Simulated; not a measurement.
Output of an unnamed-code run (abridged):

```
WARN basis.ecutwfc = 420 eV, the default
WARN dft: RAYON_NUM_THREADS=1 ignored (pool sized by the plan → 1); use --threads N
Pseudopotentials: kind: paw
Pseudopotential: V, paw, valence charge 13
Pseudopotential: Pt, paw, valence charge 18
Crystal: 2 atoms, lattice volume = 28.089 Å³
Basis set: ecut = 420 eV, 545 PW (Γ)
Bands: 20, of which v1, the nominal top of the filled ones, is band 16 counted from 1 (15 counted from 0)
Symmetry: 1 space group operations
Space group: P1 (ITA 1), of the structure as read, at distance tolerance 3.0e-5 Å
k-points: 196 of 384 (time reversal used)
PAW frozen core: V, regenerated for the run's functional, and the local potential with it
PAW frozen core: Pt, regenerated for the run's functional, and the local potential with it
Initial density: superposition of atomic densities (chi_scale 0.1, normalization cell, long waves kept (reshape's long-wave potential 0.00 eV rms))
Initial wavefunctions: pseudopotential atomic-orbital guess
Eigensolver: davidson
Functional: x = slater, c = lda
SCF iter   1: F=—  HF=-15118.440455 eV  |F-HF|=—  |Δ(HF+E_count)|=         —  Δρ=5.41e-1  dr2=1.58e2  ethr=3.10e-3  ⟨swp⟩=4.1  Hψ=14485  notcnv=0
all-band conjugate gradients solve this SCF's bands
preconditioner: auto → none
SCF iter   2: F=—  HF=-15114.948311 eV  |F-HF|=—  |Δ(HF+E_count)|=    3.49e0  Δρ=4.69e-1  dr2=1.18e2  ethr=3.10e-3  ⟨swp⟩=2.3  Hψ=7836  notcnv=0  defer=32
SCF iter   3: F=—  HF=-15108.074520 eV  |F-HF|=—  |Δ(HF+E_count)|=    6.87e0  Δρ=6.31e-2  dr2=1.37e0  ethr=3.10e-3  ⟨swp⟩=3.3  Hψ=8927  notcnv=0  defer=33
SCF iter   4: F=—  HF=-15107.790831 eV  |F-HF|=—  |Δ(HF+E_count)|=   2.84e-1  Δρ=2.57e-2  dr2=2.06e-1  ethr=3.10e-3  ⟨swp⟩=2.4  Hψ=8529  notcnv=0  defer=29
SCF iter   5: F=—  HF=-15107.768673 eV  |F-HF|=—  |Δ(HF+E_count)|=   2.22e-2  Δρ=1.06e-2  dr2=5.50e-2  ethr=6.63e-4  ⟨swp⟩=2.0  Hψ=5893  notcnv=0  defer=29
SCF iter   6: F=—  HF=-15107.761938 eV  |F-HF|=—  |Δ(HF+E_count)|=   6.74e-3  Δρ=5.85e-3  dr2=1.66e-2  ethr=1.77e-4  ⟨swp⟩=2.3  Hψ=5006  notcnv=0  defer=29
SCF iter   7: F=—  HF=-15107.760113 eV  |F-HF|=—  |Δ(HF+E_count)|=   1.82e-3  Δρ=3.22e-3  dr2=4.69e-3  ethr=5.35e-5  ⟨swp⟩=1.0  Hψ=4010  notcnv=0  defer=29
SCF iter   8: F=—  HF=-15107.759521 eV  |F-HF|=—  |Δ(HF+E_count)|=   5.93e-4  Δρ=6.63e-4  dr2=1.91e-4  ethr=1.51e-5  ⟨swp⟩=1.3  Hψ=4313  notcnv=0  defer=29
SCF iter   9: F=—  HF=-15107.759498 eV  |F-HF|=—  |Δ(HF+E_count)|=   2.26e-5  Δρ=1.47e-4  dr2=1.06e-5  ethr=6.18e-7  ⟨swp⟩=1.2  Hψ=4525  notcnv=0  defer=29
SCF iter  10: F=—  HF=-15107.759500 eV  |F-HF|=—  |Δ(HF+E_count)|=   1.73e-6  Δρ=4.71e-5  dr2=1.09e-6  ethr=3.41e-8  ⟨swp⟩=1.5  Hψ=4145  notcnv=0  defer=29
SCF iter  11: F=-15107.759500 eV  HF=-15107.759500 eV  |F-HF|=5.31e-10  |Δ(HF+E_count)|=   1.29e-7  Δρ=1.70e-6  dr2=7.27e-10  ethr=3.23e-10  ⟨swp⟩=3.7  Hψ=13965  notcnv=0
SCF 1 converged in 11 iterations: F = -15107.759500 eV  dr2 = 7.27e-10
SCF converged after 11 iterations
Free energy (F): -15107.759500 eV
Harris-Foulkes:  -15107.759500 eV  (|F-HF|=5.31e-10)
Internal energy: -15107.753719 eV  (E = F + TS)
E sigma→0 (E₀):  -15107.756609 eV
Entropy (-TS):   -0.005781 eV (-2.890 meV/atom)
Fermi energy:    20.811661 eV
--- Per-component energies (eV) ---
  E_band       = -286.740057
  E_kinetic    = 892.628083
  E_local      = -2451.317544  (includes V_loc(G=0)·N_el)
  E_nonlocal   = 295.420660
  E_hartree    = 965.704050
  E_xc         = -346.640873
  E_vxc        = -418.156794  (∫ρ·V_xc dr)
  E_paw        = -10280.503887  (= ΣΔE_a)
  E_vpaw       = -536.724825  (= ΣTr[D̂ρ^β])
  E_aug_tail   = 0.002158  (compensation charges beyond the density's cutoff)
  E_ewald      = -4183.856424
  E_core_change = 0.810058  (= ΣΔE_core)
  E_smearing   = -0.005781  (= −TS)
  E_closure    = -0.000000  (closes the sum)
  Σ components = -15107.759500   (vs F -15107.759500, Δ=0.00e0)
--- Forces (eV/Å), atoms counted from 1 ---
  atom   1  V      0.65093804     0.88751019    -0.56031910
  atom   2  Pt    -0.65095058    -0.88752225     0.56027987
  max |Σ_I F_I| component: 3.92e-5 eV/Å
--- Stress (GPa, compression-positive) ---
       -8.890606       1.502425      -2.056565
        1.502425      -8.585122      -2.624866
       -2.056566      -2.624867      -4.435615
  P = ⅓ Tr σ = -7.3038 GPa (-73.038 kbar)
  The stress holds the Pulay correction. Without it, at fixed plane waves, as pw.x and ABINIT print it: P = -7.4081 GPa
--- Band table (eV; the first three rows and the last of 196) ---
  k-point 0: bands = ["-78.6684", "-43.0123", "-32.6871", "-32.5441", "-32.5241", "-17.3082", "-16.8620", "-16.8535", "11.2310", "14.1198", "14.3117", "17.6971", "17.8798", "19.4711", "19.5111", "20.7194", "22.6903", "22.7597", "22.9414", "23.0262"]
  k-point 1: bands = ["-78.6684", "-43.0129", "-32.6857", "-32.5441", "-32.5240", "-17.3157", "-16.8623", "-16.8539", "11.5165", "14.1595", "14.4938", "17.7986", "17.8926", "19.4248", "19.5129", "20.2504", "21.7726", "22.5131", "22.7190", "22.9723"]
  k-point 2: bands = ["-78.6684", "-43.0139", "-32.6828", "-32.5441", "-32.5238", "-17.3306", "-16.8629", "-16.8548", "12.1847", "14.2434", "15.0585", "17.8396", "18.0046", "18.5246", "19.4698", "19.5353", "20.8891", "22.0740", "22.1783", "22.9249"]
  k-point 195: bands = ["-78.6337", "-42.8939", "-32.8607", "-32.8389", "-32.6174", "-17.2703", "-17.2609", "-17.2254", "14.1848", "15.5561", "15.6819", "17.6607", "18.1671", "19.0367", "19.6917", "21.0836", "21.7801", "23.8634", "27.7125", "28.6251"]
```

The structure:

```
CELL_PARAMETERS angstrom
      2.68627     0.00000     0.00000
      0.00000     2.68627     0.00000
      0.00000     0.00000     3.89258
ATOMIC_POSITIONS crystal
  V  0.47178 0.46256 0.50836
  Pt 0.02822 0.03744 0.99164
```

**Question.** What input produced this log?

**Answer.** Other spellings and defaults could give the same log, and not every line can be read from it. The input that was run (DFT, LDA (PW92), plane waves, PAW files made with PBE):

Input for the unnamed code:
```yaml
# VPt
crystal:
  lattice:
    - [2.686270, 0.000000, 0.000000]
    - [0.000000, 2.686270, 0.000000]
    - [0.000000, 0.000000, 3.892580]
  atoms:
    - { symbol: V, position_ang: [1.267334, 1.242572, 1.978828] }
    - { symbol: Pt, position_ang: [0.075801, 0.100563, -0.032538] }
kpoints:
  mp_grid: { grid: [8, 8, 6] }
hamiltonian:
  xc: lda
  pseudopotentials: { paw: { folder: ./paw }, kind: paw }
scf:
  occupations: { method: gaussian, width: 0.136 }
output:
  forces: true
  eigenvalues: true
  stress: true
```

The starting cell comes from a database of computed structures (which also holds hypothetical and non-ambient phases and stackings), without a prior relaxation at this level. Its atoms were displaced at random from the sites of space group no. 123. Spin-orbit coupling is off. Spin polarisation is off. With a pressure of about -7 GPa the cell is away from its equilibrium volume at this level. Forces in this geometry exceed 1 eV/Å. The unnamed code's pressure includes its estimate of the finite-basis (Pulay) stress.

The unnamed code is a program for electronic structure.
